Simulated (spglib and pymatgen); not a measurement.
# Pr3IrO7 structure problem

```cif
data_Ir4O28Pr12
_chemical_formula_sum 'Pr12 Ir4 O28'
_space_group_name_H-M_alt 'Cmcm'
_space_group_IT_number 63
_space_group_name_Hall '-C 2c 2'
_cell_length_a 11.10621
_cell_length_b 7.43960
_cell_length_c 7.57393
_cell_angle_alpha 90.000
_cell_angle_beta 90.000
_cell_angle_gamma 90.000
loop_
_atom_site_label
_atom_site_type_symbol
_atom_site_symmetry_multiplicity
_atom_site_Wyckoff_symbol
_atom_site_fract_x
_atom_site_fract_y
_atom_site_fract_z
_atom_site_occupancy
Pr1 Pr 4 a 0.00000 0.00000 0.00000 1
Pr2 Pr 8 g 0.22051 0.31016 0.25000 1
Ir1 Ir 4 b 0.00000 0.50000 0.00000 1
O1 O 4 c 0.00000 0.40686 0.25000 1
O2 O 8 g 0.13098 0.02725 0.25000 1
O3 O 16 h 0.37396 0.18277 0.04170 1
```

Q: Compute the powder pattern for Cu Kα radiation (λ = 1.54184 Å).

A: Simulated powder pattern, Cu Kα, λ = 1.54184 Å (kinematic, ideal powder, no thermal factors, no anomalous dispersion; the 30 strongest lines at most, above 1 %, up to 2θ = 90°):

```
2θ (°)  d (Å)  I/Imax (%)          hkl
------  -----  ----------  -----------
14.33   6.181         9.4        (110)
26.70   3.339          12        (021)
28.53   3.129         100        (202)
28.89   3.090          81        (220)
29.42   3.036         8.1        (311)
31.26   2.861          13        (221)
32.24   2.777          23        (400)
33.78   2.654          41        (022)
37.56   2.394         5.6        (222)
40.54   2.225         4.7        (420)
42.34   2.135         6.6        (421)
43.31   2.089         5.1        (023)
43.95   2.060         5.7        (330)
44.20   2.049         9.1        (511)
47.39   1.918          44        (422)
48.05   1.893          17        (004)
51.84   1.764         5.4        (240)
53.34   1.718         7.7        (241)
55.01   1.669         6.0  (042)+(423)
55.24   1.663         9.2        (602)
55.45   1.657         8.8        (620)
57.04   1.615          24        (224)
57.66   1.599          11        (242)
59.05   1.564         9.7        (404)
61.12   1.516         5.4        (532)
65.21   1.431         7.3        (442)
76.37   1.247         6.9        (624)
77.55   1.231         6.0        (206)
83.95   1.153         7.7        (262)
89.20   1.098         6.5        (426)
```

Coordinates from mp-5322 of the Materials Project (computed, not measured). Worked out with spglib and pymatgen to 0.01 Å.
